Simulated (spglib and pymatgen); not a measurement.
## Al$_{4}$CdO$_{7}$: one structure

Al4CdO7: monoclinic, a = 12.6379 Å, b = 8.8592 Å, c = 5.4181 Å, α = 90.00°, β = 105.53°, γ = 90.00°.

Q: Compute d for (-2 3 0) and (101) and their interplanar angle.

A: d(-2 3 0) = 2.657 Å, d(101) = 4.391 Å, angle between normals 104.8°; both lie in the zone [3 2 -3].

Q: Give the spacings of the planes (231) and (3 2 -1) and the angle between them.

A: d(231) = 2.263 Å, d(3 2 -1) = 2.850 Å, angle between normals 57.0°; both lie in the zone [-1 1 -1].

Q: Compute d for (032) and (321) and their interplanar angle.

A: d(032) = 1.956 Å, d(321) = 2.400 Å, angle between normals 34.7°; both lie in the zone [-1 6 -9].

Coordinates from mp-1190488 of the Materials Project (computed, not measured). Analysis: spglib and pymatgen, 0.01 Å.
